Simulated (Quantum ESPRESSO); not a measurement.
Field gradients of K₂NaBiCl₆ from the PAW reconstruction of the field gradient on a scalar-relativistic PBE ground state (a modified build of Quantum ESPRESSO, JTH datasets), 30 Ha, k-mesh 4×4×4 through Γ:

```
CELL_PARAMETERS angstrom
      0.00000     5.50327     5.33981
      5.50327     0.00000     5.33981
      5.50327     5.50327     0.00000
ATOMIC_POSITIONS crystal
  K  0.75000 0.75000 0.75000
  K  0.25000 0.25000 0.25000
  Na 0.50000 0.50000 0.50000
  Bi 0.00000 0.00000 0.00000
  Cl 0.75302 0.24698 0.24698
  Cl 0.24698 0.75302 0.75302
  Cl 0.24698 0.75302 0.24698
  Cl 0.75302 0.24698 0.75302
  Cl 0.25135 0.25135 0.74865
  Cl 0.74865 0.74865 0.25135
```
The cell was made here from a computed Materials Project entry: strained by -2 % along the cube axis and by +1 % across it, atoms relaxed (PBE without dispersion, pw.x of Quantum ESPRESSO, symmetry kept). The parent is K2NaBiCl6 in Fm-3m; whether this form has been observed was not checked. Stability against distortions was not tested.

Vzz is the sum of three terms, each taken along its main axis: the smooth valence density, the ions (nucleus and frozen core) with the augmentation charges of all other spheres, and the all-electron minus smooth density in the atom's own sphere. The split hangs on the datasets.  Cores are frozen. Against all-electron runs on small test molecules, this scheme's |Vzz| missed by −3 to −9 % on Cl. Na, Bi had no test against all-electron runs. Spin–orbit coupling is left out, a limit on Bi.

```json
[
 {"site": "Na (atom 3)", "smooth valence density": "-0.039", "ions and other spheres": "0.037", "own sphere": "…", "Vzz (a.u.)": "…"},
 {"site": "Bi (atom 4)", "smooth valence density": "-0.011", "ions and other spheres": "0.011", "own sphere": "…", "Vzz (a.u.)": "…"},
 {"site": "Cl1 (atoms 5, 6, 7, 8)", "smooth valence density": "-0.088", "ions and other spheres": "0.157", "own sphere": "…", "Vzz (a.u.)": "…"},
 {"site": "Cl2 (atoms 9, 10)", "smooth valence density": "-0.106", "ions and other spheres": "0.173", "own sphere": "…", "Vzz (a.u.)": "…"}
]
```

Task: What belongs in the gaps?

Result: 
- Na (atom 3), own sphere: -0.044
- Na (atom 3), Vzz (a.u.): -0.046
- Bi (atom 4), own sphere: -0.258
- Bi (atom 4), Vzz (a.u.): -0.258
- Cl1 (atoms 5, 6, 7, 8), own sphere: 0.856
- Cl1 (atoms 5, 6, 7, 8), Vzz (a.u.): 0.924
- Cl2 (atoms 9, 10), own sphere: 0.849
- Cl2 (atoms 9, 10), Vzz (a.u.): 0.916
